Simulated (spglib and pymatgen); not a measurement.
Simulated powder pattern, Co Kα, λ = 1.79026 Å (kinematic, ideal powder, no thermal factors, no anomalous dispersion; the 14 strongest lines at most, above 1 %, up to 2θ = 90°):

| 2θ (°) | I/Imax (%) |
|---|---|
| 21.44 | 100 |
| 25.31 | 21 |
| 36.58 | 8.5 |
| 42.36 | 9.8 |
| 42.79 | 19 |
| 43.68 | 45 |
| 45.00 | 39 |
| 51.52 | 96 |
| 51.96 | 46 |
| 58.25 | 9.6 |
| 68.15 | 10 |
| 73.94 | 14 |
| 76.21 | 52 |
| 77.75 | 13 |

**Question.** Pick the candidate that matches the pattern.
A. Ni3O4, Cmmm (No. 65), a = 5.9540 Å, b = 8.1731 Å, c = 2.8524 Å, α = β = γ = 90.00°
B. WO3, Pm-3m (No. 221), a = b = c = 3.8062 Å, α = β = γ = 90.00°
C. Ni2Ge, P6₃/mmc (No. 194), a = b = 3.9798 Å, c = 5.0239 Å, α = β = 90.00°, γ = 120.00°
D. Ni3Ge, Pm-3m (No. 221), a = b = c = 3.5303 Å, α = β = γ = 90.00°

**Answer.** A, Ni3O4, Cmmm (No. 65), a = 5.9540 Å, b = 8.1731 Å, c = 2.8524 Å, α = β = γ = 90.00°

Other candidates: Ni2Ge, DFT-relaxed, Materials Project mp-1594; Ni3Ge, DFT-relaxed, Materials Project mp-21008; WO3, DFT-relaxed, Materials Project mp-19390.

Structure: Materials Project mp-656887, relaxed with DFT. Analysis: spglib and pymatgen, 0.01 Å.
